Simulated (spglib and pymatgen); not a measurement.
```cif
data_Cr4P4Zr4
_chemical_formula_sum 'Zr4 Cr4 P4'
_space_group_name_H-M_alt 'Pnma'
_space_group_IT_number 62
_space_group_name_Hall '-P 2ac 2n'
_cell_length_a 6.44134
_cell_length_b 3.66010
_cell_length_c 7.60435
_cell_angle_alpha 90.000
_cell_angle_beta 90.000
_cell_angle_gamma 90.000
loop_
_atom_site_label
_atom_site_type_symbol
_atom_site_symmetry_multiplicity
_atom_site_Wyckoff_symbol
_atom_site_fract_x
_atom_site_fract_y
_atom_site_fract_z
_atom_site_occupancy
Zr1 Zr 4 c 0.03508 0.25000 0.67234 1
Cr1 Cr 4 c 0.13112 0.25000 0.05371 1
P1 P 4 c 0.26652 0.25000 0.36477 1
```

Task: How many optical modes are there at Γ, of which symmetry, and which show in IR and Raman spectra?

Result: Point group mmm, 12 atoms in the primitive cell, 36 modes. Γ = 6Ag + 3B1g + 6B2g + 3B3g + 3Au + 6B1u + 3B2u + 6B3u. Acoustic: B1u + B2u + B3u. IR active: 5B1u + 2B2u + 5B3u. Raman active: 6Ag + 3B1g + 6B2g + 3B3g. Silent: 3Au. (Labels as in phonopy's character tables, standard setting.)

Structure: Materials Project mp-1102645, relaxed with DFT. Worked out with spglib and pymatgen to 0.01 Å.
